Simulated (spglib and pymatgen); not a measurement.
Space group P2/m (No. 10); a = 7.517 Å, b = 3.290 Å, c = 9.038 Å, α = γ = 90.00°, β = 94.78°

```
atom  site  symmetry       x       y       z
----  ----  --------  ------  ------  ------
Zr      2n         m  0.2006  0.5000  0.4417
Zr      2n         m  0.8182  0.5000  0.1588
In      2m         m  0.5403  0.0000  0.3320
In      2m         m  0.1582  0.0000  0.1431
In      1d       2/m  0.5000  0.0000  0.0000
Co      2m         m  0.0776  0.0000  0.6338
```

Task: List the spots of the zero-order Laue zone for the beam along [100].

Result: one of each Friedel pair, out to 0.63 1/Å (kinematic intensities, thin crystal, no double diffraction; above 0.5 % of the strongest):

| hkl | g (1/Å) | d (Å) | I (%) |
|---|---|---|---|
| 001 | 0.111 | 9.006 | 1.6 |
| 010 | 0.304 | 3.290 | 18 |
| 011 | 0.324 | 3.091 | 3.9 |
| 0 1 -1 | 0.324 | 3.091 | 3.9 |
| 003 | 0.333 | 3.002 | 0.8 |
| 012 | 0.376 | 2.657 | 3.6 |
| 0 1 -2 | 0.376 | 2.657 | 3.6 |
| 004 | 0.444 | 2.252 | 29 |
| 013 | 0.451 | 2.218 | 42 |
| 0 1 -3 | 0.451 | 2.218 | 42 |
| 014 | 0.538 | 1.858 | 5.2 |
| 0 1 -4 | 0.538 | 1.858 | 5.2 |
| 005 | 0.555 | 1.801 | 1.3 |
| 020 | 0.608 | 1.645 | 100 |
| 015 | 0.633 | 1.580 | 0.6 |
| 0 1 -5 | 0.633 | 1.580 | 0.6 |

Structure: Materials Project mp-607475, relaxed with DFT. By spglib and pymatgen, symprec 0.01 Å.
